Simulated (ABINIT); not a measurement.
ABINIT 10.0.3, DFT, PBE, plane waves, JTH v2.0 PBE PAW: ZrPt3 (from the phase in space group 221, mp-30858), 4 atoms. Basis and mesh were picked for this test and aren't claimed converged.

```yaml
cell: 4.02, 4.02, 4.02 Å; 90, 90, 90°
task: scf
ecut: 15 Ha
pawecutdg: 30 Ha
nband: 32
k mesh (ngkpt): 6×6×6
shiftk: 0×0×0
nstep: 100
tolvrs: 1e-09
occopt: 3
tsmear: 0.005 Ha
prtwf: 0
prtden: 0
paral_kgb: 1
ranks over k-points and spins (np_spkpt): 2
ranks over bands (npband): 1
ranks over FFT planes (npfft): 1
bands a rank in one block (bandpp): 32
wfoptalg: 114
nline: 4 (default)
kptopt: 1 (default)
k-points after symmetry: 20
bands: 32
symmetry_operations: 48
```

Settings of this run: iscf = 12, diemac = 1e+06, iprcel = 0, dielng = 1.07748; 2 ranks.

```
iteration  deltaE (Ha)     residm      nres2
---------  -----------  ---------  ---------
1           -1.288E+02  3.520E-04  8.079E+00
2            4.160E-02  3.615E-06  7.971E-01
3            2.382E-03  1.389E-06  1.379E+00
4           -2.662E-03  9.440E-07  1.259E+00
5           -1.674E-03  1.121E-04  1.781E+00
6           -4.718E-03  1.412E-06  2.166E+00
7           -2.050E-03  3.416E-05  2.830E+00
8           -8.315E-03  2.389E-06  3.525E+00
9           -2.438E-03  2.294E-06  4.590E+00
10          -1.463E-02  4.271E-06  5.706E+00
11          -2.300E-03  4.011E-06  7.441E+00
12          -2.570E-02  7.811E-06  9.197E+00
13          -4.164E-04  6.276E-06  1.200E+01
14          -4.503E-02  1.459E-05  1.471E+01
…                    …          …          …
51           2.191E-01  5.479E-05  6.552E+01
52          -2.191E-01  1.661E-04  6.552E+01
53           2.191E-01  5.479E-05  6.552E+01
54          -2.191E-01  1.661E-04  6.552E+01
55           2.191E-01  5.479E-05  6.552E+01
56          -2.191E-01  1.661E-04  6.552E+01
57           2.191E-01  5.479E-05  6.552E+01
58          -2.191E-01  1.661E-04  6.552E+01
…                    …          …          …
93           2.191E-01  5.479E-05  6.552E+01
94          -2.191E-01  1.661E-04  6.552E+01
95           2.191E-01  5.479E-05  6.552E+01
96          -2.191E-01  1.661E-04  6.552E+01
97           2.191E-01  5.479E-05  6.552E+01
98          -2.191E-01  1.661E-04  6.552E+01
99           2.191E-01  5.479E-05  6.552E+01
100         -2.191E-01  1.661E-04  6.552E+01
```

It was not converged within nstep = 100 iterations.

Question: Which change of settings makes this cycle converge?

Answer: One answer among several that fit: iscf = 13 (16 SCF iterations), all else kept. With more settings changed, the fewest of all runs of this system: iscf = 17 (default), diemac = 2.5, diemix = 0.7 (default), npulayit = 7 (default) (9). Counts are of single runs.
